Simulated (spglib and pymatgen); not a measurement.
**Ag8SnSe6 structure problem**

The cell below is in an arbitrary setting: basis, origin, orientation and order of atoms are not standard.

```
Ag8SnSe6
1.0
    0.00000     0.00000    11.06726
   -8.05483     0.00000    11.06726
    8.05483    -7.83564     0.00000
Ag Se Sn
16 12 2
Direct
  0.13196   0.63331   0.14369
  0.59976   0.33871   0.63619
  0.26376   0.40451   0.68999
  0.71356   0.95471   0.68999
  0.37756   0.88771   0.89809
  0.62766   0.71121   0.22159
  0.25166   0.79091   0.99209
  0.25616   0.18231   0.40559
  0.81246   0.73011   0.04969
  0.02556   0.91291   0.63619
  0.02906   0.80981   0.82019
  0.87006   0.17251   0.99209
  0.05176   0.11651   0.35179
  0.83036   0.60811   0.40559
  0.19406   0.34851   0.04969
  0.60196   0.56631   0.35179
  0.64626   0.00471   0.01509
  0.08476   0.21971   0.23009
  0.38916   0.52551   0.27689
  0.63466   0.51631   0.02669
  0.41916   0.99551   0.76489
  0.12396   0.01311   0.52349
  0.90716   0.00751   0.27689
  0.12916   0.50791   0.51829
  0.90116   0.51351   0.76489
  0.50316   0.30131   0.81169
  0.36086   0.70011   0.71049
  0.74006   0.82091   0.33129
  0.52386   0.26361   0.27399
  0.03006   0.25741   0.76779
```

Q: Reduce this cell to its standard setting and name the space group.

A: Orthorhombic, point group mm2, Pearson symbol oP30; the primitive cell holds 30 atoms. Sites, in one of the equivalent choices of origin:

Space group Pmn2₁ (No. 31); a = 8.0548 Å, b = 7.8356 Å, c = 11.0673 Å, α = β = γ = 90.00°

```tsv
atom	site	symmetry	x	y	z
Ag	2a	m..	0.0000	0.3772	0.9617
Ag	2a	m..	0.0000	0.2993	0.5353
Ag	4b	1	0.2751	0.1691	0.3647
Ag	4b	1	0.3092	0.5288	0.2390
Ag	4b	1	0.2871	0.1153	0.6349
Sn	2a	m..	0.0000	0.7531	0.4839
Se	2a	m..	0.0000	0.7092	0.0009
Se	2a	m..	0.0000	0.1896	0.7574
Se	2a	m..	0.0000	0.4942	0.3474
Se	2a	m..	0.0000	0.9974	0.3335
Se	4b	1	0.2410	0.2440	0.1111
```

Structure: Materials Project mp-17984, relaxed with DFT. (spglib and pymatgen; tolerance 0.01 Å.)
